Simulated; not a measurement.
Related cells compared by their volume per atom.

Cell A: Ta2O5 (Pmmm), 7 atoms in the cell; this is a cell whose start was taken from, or built on, an entry of a structure database, and that this text hasn't matched to a measured one, k-point mesh 10×10×6 on the run's own vectors.
```
Ta2O5
1.0
    3.69197     0.00000     0.00000
    0.00000     3.88433     0.00000
    0.00000     0.00000     6.52585
Ta O
2 5
Direct
  0.50000   0.00000   0.50000
  0.00000   0.00000   0.00000
  0.50000   0.50000   0.50000
  0.00000   0.00000   0.67966
  0.00000   0.00000   0.32034
  0.00000   0.50000   0.00000
  0.50000   0.00000   0.00000
```

Cell B: Ta2O5 (Pmmn), 14 atoms in the cell; this is a cell whose start was taken from, or built on, an entry of a structure database, and that this text hasn't matched to a measured one, k-point mesh 10×10×4 on the run's own vectors.
```yaml
crystal:
  lattice:
    - [-3.86449, 0.00000, 0.00000]
    - [0.00000, 0.00000, -3.90856]
    - [0.00000, -13.10404, 0.00000]
  atoms:
    - { symbol: Ta, position: [0.00000, 0.96836, 0.85423] }
    - { symbol: Ta, position: [0.00000, 0.96836, 0.14577] }
    - { symbol: Ta, position: [0.50000, 0.03164, 0.64577] }
    - { symbol: Ta, position: [0.50000, 0.03164, 0.35423] }
    - { symbol: O, position: [0.50000, 0.99728, 0.81500] }
    - { symbol: O, position: [0.50000, 0.99728, 0.18500] }
    - { symbol: O, position: [0.00000, 0.00272, 0.68500] }
    - { symbol: O, position: [0.00000, 0.00272, 0.31500] }
    - { symbol: O, position: [0.00000, 0.49089, 0.14824] }
    - { symbol: O, position: [0.00000, 0.49089, 0.85176] }
    - { symbol: O, position: [0.50000, 0.50911, 0.35176] }
    - { symbol: O, position: [0.50000, 0.50911, 0.64824] }
    - { symbol: O, position: [0.50000, 0.00620, 0.50000] }
    - { symbol: O, position: [0.00000, 0.99380, 0.00000] }
```

Plane-wave PAW calculations with the program, its default PAW set. Each column's cells are at rest at that level. The structures are the rest points that the relaxations reached, not proven lowest. The meshes named are those of the closing points.

Values (Å³):

```tsv
system	PBE	r2SCAN (own geometry)
A	13.37	13.04
B	14.14	13.82
```

With PBE the value of B exceeds that of A by 0.77 Å³. With r2SCAN (own geometry) the value of B exceeds that of A by 0.78 Å³.
